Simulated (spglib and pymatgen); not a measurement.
**Ce2InCuSe5: one structure**

An unreduced description of a crystal follows.

```yaml
crystal:
  lattice:
    - [0.00000, 4.09404, 0.00000]
    - [0.00000, 0.00000, 17.35051]
    - [12.11953, 0.00000, 0.00000]
  atoms:
    - { symbol: Ce, position: [0.53676, 0.21867, 0.63896] }
    - { symbol: Ce, position: [0.53676, 0.52987, 0.13896] }
    - { symbol: Ce, position: [0.03676, 0.80367, 0.75136] }
    - { symbol: Ce, position: [0.03676, 0.94487, 0.25136] }
    - { symbol: Ce, position: [0.03676, 0.02987, 0.91236] }
    - { symbol: Ce, position: [0.53676, 0.30367, 0.29996] }
    - { symbol: Ce, position: [0.53676, 0.44487, 0.79996] }
    - { symbol: Ce, position: [0.03676, 0.71867, 0.41236] }
    - { symbol: Cu, position: [0.53676, 0.12897, 0.19636] }
    - { symbol: Cu, position: [0.53676, 0.61957, 0.69636] }
    - { symbol: Cu, position: [0.03676, 0.11957, 0.35496] }
    - { symbol: Cu, position: [0.03676, 0.62897, 0.85496] }
    - { symbol: In, position: [0.53676, 0.98487, 0.58476] }
    - { symbol: In, position: [0.03676, 0.26367, 0.96656] }
    - { symbol: In, position: [0.53676, 0.76367, 0.08476] }
    - { symbol: In, position: [0.03676, 0.48487, 0.46656] }
    - { symbol: Se, position: [0.03676, 0.54487, 0.67676] }
    - { symbol: Se, position: [0.03676, 0.08857, 0.66896] }
    - { symbol: Se, position: [0.03676, 0.51057, 0.95886] }
    - { symbol: Se, position: [0.03676, 0.42867, 0.25756] }
    - { symbol: Se, position: [0.53676, 0.01057, 0.09246] }
    - { symbol: Se, position: [0.03676, 0.85627, 0.01246] }
    - { symbol: Se, position: [0.53676, 0.15997, 0.88236] }
    - { symbol: Se, position: [0.03676, 0.89227, 0.51246] }
    - { symbol: Se, position: [0.03676, 0.31987, 0.75756] }
    - { symbol: Se, position: [0.53676, 0.35627, 0.03886] }
    - { symbol: Se, position: [0.03676, 0.65997, 0.16896] }
    - { symbol: Se, position: [0.03676, 0.23797, 0.45886] }
    - { symbol: Se, position: [0.53676, 0.39227, 0.53886] }
    - { symbol: Se, position: [0.53676, 0.04487, 0.37456] }
    - { symbol: Se, position: [0.53676, 0.70367, 0.87456] }
    - { symbol: Se, position: [0.03676, 0.20367, 0.17676] }
    - { symbol: Se, position: [0.53676, 0.92867, 0.79376] }
    - { symbol: Se, position: [0.53676, 0.58857, 0.38236] }
    - { symbol: Se, position: [0.53676, 0.81987, 0.29376] }
    - { symbol: Se, position: [0.53676, 0.73797, 0.59246] }
```

Reduce this cell to its standard setting and name the space group.

Orthorhombic, point group mmm, Pearson symbol oP36; the primitive cell holds 36 atoms. Sites, in one of the equivalent choices of origin:

Space group Pnma (No. 62); a = 12.1195 Å, b = 4.0940 Å, c = 17.3505 Å, α = 90.00°, β = 90.00°, γ = 90.00°

| atom | site | symmetry | x | y | z |
|---|---|---|---|---|---|
| Ce | 4c | .m. | 0.1367 | 0.2500 | 0.5944 |
| Ce | 4c | .m. | 0.0243 | 0.7500 | 0.1794 |
| In | 4c | .m. | 0.1909 | 0.2500 | 0.3606 |
| Cu | 4c | .m. | 0.0793 | 0.2500 | 0.9953 |
| Se | 4c | .m. | 0.1067 | 0.7500 | 0.4643 |
| Se | 4c | .m. | 0.2368 | 0.2500 | 0.7680 |
| Se | 4c | .m. | 0.4819 | 0.2500 | 0.1956 |
| Se | 4c | .m. | 0.1832 | 0.2500 | 0.1137 |
| Se | 4c | .m. | 0.4011 | 0.2500 | 0.4206 |

Structure: Materials Project mp-642448, relaxed with DFT. By spglib and pymatgen, symprec 0.01 Å.
